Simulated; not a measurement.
Defect migration in ScPd3 (Pm-3m): Sc vacancy, neutral cell. Computed with PBE, PAW (plane waves to 420 eV).

Cell of 32 host sites held at the relaxed PBE lattice; a 2×2×2 k-point mesh shifted by half a step; Fermi-Dirac width 0.10 eV, spin-restricted; finite-size errors left in. Static, classical nuclei. Forms of the defect that were not tried may lie lower.

One image of a converged migration path:

```
Pd24Sc7
1.0
    8.01429     0.00000     0.00000
    0.00000     8.01429     0.00000
    0.00000     0.00000     8.01429
Sc Pd
7 24
Direct
  0.00464   0.00528   0.50105
  0.99639   0.50791   0.00106
  0.99896   0.49190   0.50112
  0.50716   0.99721   0.00106
  0.49079   0.99957   0.50099
  0.49797   0.49866   0.00110
  0.49878   0.49973   0.50100
  0.24776   0.24849   0.00110
  0.24938   0.25017   0.50105
  0.24233   0.75467   0.00108
  0.25725   0.74741   0.50104
  0.75408   0.24274   0.00107
  0.74663   0.25838   0.50110
  0.83568   0.83724   0.00106
  0.74442   0.74494   0.50104
  0.99956   0.24843   0.24577
  0.99955   0.24845   0.75645
  0.00553   0.74900   0.26732
  0.00553   0.74913   0.73491
  0.49874   0.25090   0.24965
  0.49869   0.25094   0.75244
  0.50369   0.75074   0.24475
  0.50364   0.75072   0.75729
  0.24766   0.00020   0.24561
  0.24769   0.00018   0.75650
  0.25014   0.49949   0.24962
  0.25014   0.49954   0.75250
  0.74832   0.00642   0.26789
  0.74822   0.00641   0.73423
  0.75003   0.50426   0.24471
  0.75004   0.50431   0.75746
```

Problem. Which atoms (counted from 1) feel the largest forces?

Solution. 
| atom | element | Fx | Fy | Fz (eV/Å) |
|---|---|---|---|---|
| 14 | Pd | -0.72 | -0.72 | 0.00 |
| 29 | Pd | 0.04 | 0.03 | 0.04 |
| 28 | Pd | 0.03 | 0.03 | -0.04 |
| 18 | Pd | 0.03 | 0.04 | -0.03 |
| 23 | Pd | 0.04 | 0.04 | 0.01 |
| 30 | Pd | 0.04 | 0.04 | 0.00 |
| 22 | Pd | 0.04 | 0.04 | 0.00 |
| 31 | Pd | 0.04 | 0.04 | 0.00 |
